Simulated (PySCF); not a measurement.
Gas-phase reaction: 2 C₃H₃ (propargyl) = 3 C₂H₂ (acetylene)

Computed with PySCF (xtb for GFN2) and rigid-rotor harmonic-oscillator thermochemistry at 1 bar. The comparison is the NASA 1993 polynomial table, which mixes measured and estimated data. † marks an energy on the PBE0/def2-TZVP geometry and frequencies; other levels use their own. CCSD(T) freezes the core. Open shells (unrestricted): C₃H₃ (propargyl) (multiplicity 2); the rest are closed-shell singlets. GFN2 has no spin-polarisation term. B3LYP is the form with VWN-RPA correlation. CCSD(T) isn't extrapolated to the basis-set limit; its ΔH°(298 K) is 2.4 kJ in def2-SVP and -15.2 kJ in def2-TZVPP. The harmonic model lacks anharmonicity and excited electronic states, which grow with temperature; levels with a mode under 35 cm⁻¹ are left out. The table's entry may be an old estimate for C₃H₃ (propargyl) (not checked at source). Warning, large T1 diagnostic: C₃H₃ (propargyl) (CCSD(T)/def2-TZVPP†). Warning, spin contamination: C₃H₃ (propargyl) (CCSD(T)/def2-TZVPP†, HF/def2-TZVP†).

log10 K (1 bar standard state):

| T (K) | table | B3LYP/def2-TZVP† | BLYP/def2-TZVP† | CCSD(T)/def2-TZVPP† | GFN2-xTB | HF/def2-TZVP† |
|---|---|---|---|---|---|---|
| 500 | 5.9 | 1.8 | 2.9 | 6.5 | 8.6 | -5.3 |
| 800 | 5.7 | 3.0 | 3.7 | 5.9 | 7.3 | -1.4 |
| 1200 | 5.6 | 3.7 | 4.1 | 5.6 | 6.5 | 0.7 |
| 2000 | 5.5 | 4.1 | 4.4 | 5.3 | 5.8 | 2.4 |
| 2500 | 5.5 | 4.3 | 4.5 | 5.2 | 5.6 | 2.8 |
Ten kJ in ΔG° is worth 1.04 decades in K at 500 K and 0.21 at 2500 K.
